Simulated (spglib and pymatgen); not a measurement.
```cif
data_Al2CaN6Si2Sr
_chemical_formula_sum 'Sr1 Ca1 Al2 Si2 N6'
_space_group_name_H-M_alt 'P1'
_space_group_IT_number 1
_space_group_name_Hall 'P 1'
_cell_length_a 5.14503
_cell_length_b 5.73081
_cell_length_c 5.74990
_cell_angle_alpha 119.890
_cell_angle_beta 90.135
_cell_angle_gamma 90.138
loop_
_atom_site_label
_atom_site_type_symbol
_atom_site_symmetry_multiplicity
_atom_site_Wyckoff_symbol
_atom_site_fract_x
_atom_site_fract_y
_atom_site_fract_z
_atom_site_occupancy
Sr1 Sr 1 a 0.99811 0.67878 0.68264 1
Ca1 Ca 1 a 0.49494 0.30355 0.30022 1
Al1 Al 1 a 0.52424 0.02217 0.67141 1
Al2 Al 1 a 0.02213 0.98215 0.32995 1
Si1 Si 1 a 0.51966 0.66916 0.02434 1
Si2 Si 1 a 0.01693 0.33332 0.98087 1
N1 N 1 a 0.49713 0.75516 0.77278 1
N2 N 1 a 0.98900 0.23275 0.21656 1
N3 N 1 a 0.87754 0.11306 0.67021 1
N4 N 1 a 0.85362 0.64493 0.10040 1
N5 N 1 a 0.38049 0.90697 0.33027 1
N6 N 1 a 0.35621 0.35800 0.92035 1
```

Q: Which lines does a powder of this crystal give with neutron radiation (λ = 1.5401 Å)?

A: Simulated powder pattern, neutron, λ = 1.5401 Å (kinematic, ideal powder, no thermal factors, coherent scattering alone; the 30 strongest lines at most, above 1 %, up to 2θ = 90°):

```csv
2θ (°),d (Å),I/Imax (%),hkl
17.83,4.969,22,(0 -1 1)+(010)
31.07,2.875,63,(011)+(0 -1 2)
31.18,2.865,26,(0 -2 1)
34.84,2.572,94,(200)
35.66,2.515,28,(-1 1 1)
35.81,2.505,24,(111)
35.99,2.493,18,(002)
36.12,2.484,100,(0 -2 2)+(020)
39.40,2.284,77,(2 -1 1)+(2 1 -1)
40.09,2.247,36,(-1 0 2)
40.20,2.241,37,(1 -2 0)
40.22,2.240,37,(102)
40.34,2.233,37,(120)
47.25,1.922,19,(-2 1 1)
47.49,1.913,17,(211)
48.34,1.881,20,(0 -2 3)+(021)
48.47,1.876,17,(0 -3 1)+(0 -3 2)
51.05,1.787,45,(2 -2 2)+(2 2 -2)
55.42,1.656,26,(030)+(0 -3 3)
62.90,1.476,42,(-3 1 1)
63.19,1.470,44,(311)
64.78,1.437,24,(0 -2 4)+(022)
67.14,1.393,51,(2 3 -3)+(2 -3 3)
67.54,1.385,15,(1 2 -4)
67.64,1.384,17,(1 -2 4)
67.71,1.382,39,(013)+(0 -1 4)
67.87,1.379,58,(031)+(1 4 -2)
76.40,1.245,58,(4 -1 1)+(4 1 -1)
78.79,1.213,25,(231)+(2 4 -3)
86.84,1.120,16,(2 -4 0)
```

Structure: Materials Project mp-1218409, relaxed with DFT. By spglib and pymatgen, symprec 0.01 Å.
